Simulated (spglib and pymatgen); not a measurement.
# Er₂InNi₂ in P4/mbm

```cif
data_Er4In2Ni4
_chemical_formula_sum 'Er4 In2 Ni4'
_space_group_name_H-M_alt 'P4/mbm'
_space_group_IT_number 127
_space_group_name_Hall '-P 4 2ab'
_cell_length_a 7.32170
_cell_length_b 7.32170
_cell_length_c 3.47291
_cell_angle_alpha 90.000
_cell_angle_beta 90.000
_cell_angle_gamma 90.000
loop_
_atom_site_label
_atom_site_type_symbol
_atom_site_symmetry_multiplicity
_atom_site_Wyckoff_symbol
_atom_site_fract_x
_atom_site_fract_y
_atom_site_fract_z
_atom_site_occupancy
Er1 Er 4 h 0.32592 0.17408 0.50000 1
In1 In 2 a 0.00000 0.00000 0.00000 1
Ni1 Ni 4 g 0.11914 0.38086 0.00000 1
```

**Question.** Decompose the zone-centre vibrations into irreducible representations and say which are IR or Raman active.

**Answer.** Point group 4/mmm, 10 atoms in the primitive cell, 30 modes. Γ = 2A1g + 2A2g + 2B1g + 2B2g + 2Eg + A1u + 3A2u + 2B1u + 6Eu. Acoustic: A2u + Eu. IR active: 2A2u + 5Eu. Raman active: 2A1g + 2B1g + 2B2g + 2Eg. Silent: 2A2g + A1u + 2B1u. (Labels as in phonopy's character tables, standard setting.)

**Question.** Can this crystal be polar, piezoelectric or chiral, and how many independent tensor components has it?

**Answer.** 
```
Quantity                                                                                Value
------------------------  -------------------------------------------------------------------
Point group                                                                             4/mmm
Centre of inversion                                                                       yes
Chiral (Sohncke) group                                                                     no
Spontaneous polarisation                                                            forbidden
Dielectric tensor                                       2 independent; non-zero ε11, ε22, ε33
Piezoelectric tensor                                                                 all zero
Elastic tensor            6 independent; non-zero C11, C12, C13, C22, C23, C33, C44, C55, C66
```

(Cartesian frame: a along x, b in the xy plane; Voigt indices.)

The structure is the DFT-relaxed one (GGA, GGA+U or r2SCAN) of Materials Project entry mp-1079954. Analysis: spglib and pymatgen, 0.01 Å.
